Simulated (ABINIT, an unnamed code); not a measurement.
An unnamed-code input for a self-consistent single point of Be5Pt (P1, 6 atoms in the cell) (DFT, PBEsol, plane waves, default PAW files made with PBE):

Input for the unnamed code:
```yaml
crystal:
  lattice:
    - [0.000000, 2.921674, 2.921674]
    - [2.921674, 0.000000, 2.921674]
    - [2.921674, 2.921674, 0.000000]
  atoms:
    - { symbol: Be, position: [0.256928, 0.266163, 0.246249] }
    - { symbol: Be, position: [0.636903, 0.611053, 0.121336] }
    - { symbol: Be, position: [0.603903, 0.125699, 0.629809] }
    - { symbol: Be, position: [0.612429, 0.623727, 0.642278] }
    - { symbol: Be, position: [0.129970, 0.634465, 0.611936] }
    - { symbol: Pt, position: [0.009867, -0.011106, -0.001607] }
basis:
  ecutwfc: 420.0
kpoints:
  mp_grid: { grid: [5, 5, 5] }
hamiltonian:
  xc: pbesol
  pseudopotentials: { kind: paw }
scf:
  occupations: { method: fermi_dirac, width: 0.136 }
output:
  forces: true
  eigenvalues: true
  stress: true
```

Problem. Give the ABINIT input for the same structure, mesh, smearing and functional.

Solution. One input that does it (others would too):

```
# Be5Pt, PseudoDojo nc-sr-04 PBEsol standard
pp_dirpath "./"
pseudos "Be.upf, Pt.upf"
acell 7.8081045640 7.8081045640 7.8081045640
rprim
         0.0000000000    0.7071067812    0.7071067812
         0.7071067812    0.0000000000    0.7071067812
         0.7071067812    0.7071067812    0.0000000000
natom 6
ntypat 2
znucl 4 78
typat 1 1 1 1 1 2
xcart
         2.8291105264    2.7781225797    2.8880710334
         4.0436395504    4.1863616317    6.8901693482
         4.1712833337    6.8115258927    4.0282520672
         6.9898208316    6.9274427243    6.8250196167
         6.8815839387    4.0961844652    4.2205707619
        10.9721368169    5.5667684975    5.5143229636
ecut 44
ixc -116133
occopt 3
tsmear 0.00499791
nband 25
kptopt 1
ngkpt 5 5 5
nshiftk 1
shiftk 0 0 0
nstep 100
tolvrs 1.0e-11
prtwf 0
prtden 0
enunit 1
```

Basis settings and potentials, where a program has them, do not carry over. This input uses DFT, PBEsol, plane waves, norm-conserving pseudopotentials (PseudoDojo nc-sr-04 PBEsol standard).

The starting cell comes from a database of computed structures (which also holds hypothetical and non-ambient phases and stackings), without a prior relaxation at this level. Its atoms were displaced at random from the sites of space group no. 216. For this run, on top of that: lattice scaled by 0.98.
